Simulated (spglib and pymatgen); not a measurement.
```cif
data_F24In4K8Na4
_chemical_formula_sum 'K8 Na4 In4 F24'
_space_group_name_H-M_alt 'Fm-3m'
_space_group_IT_number 225
_space_group_name_Hall '-F 4 2 3'
_cell_length_a 8.73158
_cell_length_b 8.73158
_cell_length_c 8.73158
_cell_angle_alpha 90.000
_cell_angle_beta 90.000
_cell_angle_gamma 90.000
loop_
_atom_site_label
_atom_site_type_symbol
_atom_site_symmetry_multiplicity
_atom_site_Wyckoff_symbol
_atom_site_fract_x
_atom_site_fract_y
_atom_site_fract_z
_atom_site_occupancy
K1 K 8 c 0.25000 0.25000 0.25000 1
Na1 Na 4 b 0.50000 0.50000 0.50000 1
In1 In 4 a 0.00000 0.00000 0.00000 1
F1 F 24 e 0.00000 0.00000 0.24052 1
```

### Question
Do the factor-group analysis of the Γ-point phonons.

### Answer
Point group m-3m, 10 atoms in the primitive cell, 30 modes. Γ = A1g + Eg + T1g + 2T2g + 5T1u + T2u. Acoustic: T1u. IR active: 4T1u. Raman active: A1g + Eg + 2T2g. Silent: T1g + T2u. (Labels as in phonopy's character tables, standard setting.)

Structure: Materials Project mp-6686, relaxed with DFT. Analysis: spglib and pymatgen, 0.01 Å.
